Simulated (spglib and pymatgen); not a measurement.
# Li$_{6}$Cu(B$_{2}$O$_{5}$)$_{2}$ in P-1

Space group P-1 (No. 2); a = 3.365 Å, b = 6.768 Å, c = 9.366 Å, α = 78.80°, β = 89.60°, γ = 86.22°

| atom | site | symmetry | x | y | z |
|---|---|---|---|---|---|
| Li | 2i | 1 | 0.5714 | 0.2089 | 0.4700 |
| Li | 2i | 1 | 0.0297 | 0.4806 | 0.3527 |
| Li | 2i | 1 | 0.4853 | 0.6529 | 0.1239 |
| Cu | 1a | -1 | 0.0000 | 0.0000 | 0.0000 |
| B | 2i | 1 | 0.6155 | 0.2189 | 0.2102 |
| B | 2i | 1 | 0.1236 | 0.1474 | 0.6862 |
| O | 2i | 1 | 0.6460 | 0.2065 | 0.0687 |
| O | 2i | 1 | 0.0247 | 0.2015 | 0.8157 |
| O | 2i | 1 | 0.6804 | 0.0413 | 0.3234 |
| O | 2i | 1 | 0.5296 | 0.3910 | 0.2649 |
| O | 2i | 1 | 0.0575 | 0.2790 | 0.5563 |

### Question
Generate every atomic position in the conventional cell.

### Answer
21 atoms, in fractional coordinates:

```
atom       x       y       z
----  ------  ------  ------
Li    0.4286  0.7911  0.5300
Li    0.5714  0.2089  0.4700
Li    0.0297  0.4806  0.3527
Li    0.9703  0.5194  0.6473
Li    0.4853  0.6529  0.1239
Li    0.5147  0.3471  0.8761
Cu    0.0000  0.0000  0.0000
B     0.3845  0.7811  0.7898
B     0.6155  0.2189  0.2102
B     0.1236  0.1474  0.6862
B     0.8764  0.8526  0.3138
O     0.3540  0.7935  0.9313
O     0.6460  0.2065  0.0687
O     0.0247  0.2015  0.8157
O     0.9753  0.7985  0.1843
O     0.3196  0.9587  0.6766
O     0.6804  0.0413  0.3234
O     0.4704  0.6090  0.7351
O     0.5296  0.3910  0.2649
O     0.0575  0.2790  0.5563
O     0.9425  0.7210  0.4437
```

Coordinates from mp-1191302 of the Materials Project (computed, not measured). Analysis: spglib and pymatgen, 0.01 Å.
